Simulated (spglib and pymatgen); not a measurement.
Space group Pnma (No. 62); a = 8.5324 Å, b = 4.0964 Å, c = 16.5220 Å, α = β = γ = 90.00°

```json
[
 {"atom": "Sr", "site": "4c", "symmetry": ".m.", "x": "0.2408", "y": "0.7500", "z": "0.4581"},
 {"atom": "Sr", "site": "4c", "symmetry": ".m.", "x": "0.4198", "y": "0.2500", "z": "0.2151"},
 {"atom": "Zn", "site": "4c", "symmetry": ".m.", "x": "0.1270", "y": "0.7500", "z": "0.1334"},
 {"atom": "S", "site": "4c", "symmetry": ".m.", "x": "0.1812", "y": "0.7500", "z": "0.2736"},
 {"atom": "S", "site": "4c", "symmetry": ".m.", "x": "0.4912", "y": "0.2500", "z": "0.4012"},
 {"atom": "S", "site": "4c", "symmetry": ".m.", "x": "0.1261", "y": "0.2500", "z": "0.5718"}
]
```

Task: Decompose the zone-centre vibrations into irreducible representations and say which are IR or Raman active.

Result: Point group mmm, 24 atoms in the primitive cell, 72 modes. Γ = 12Ag + 6B1g + 12B2g + 6B3g + 6Au + 12B1u + 6B2u + 12B3u. Acoustic: B1u + B2u + B3u. IR active: 11B1u + 5B2u + 11B3u. Raman active: 12Ag + 6B1g + 12B2g + 6B3g. Silent: 6Au. (Labels as in phonopy's character tables, standard setting.)

Structure: Materials Project mp-1190981, relaxed with DFT. By spglib and pymatgen, symprec 0.01 Å.
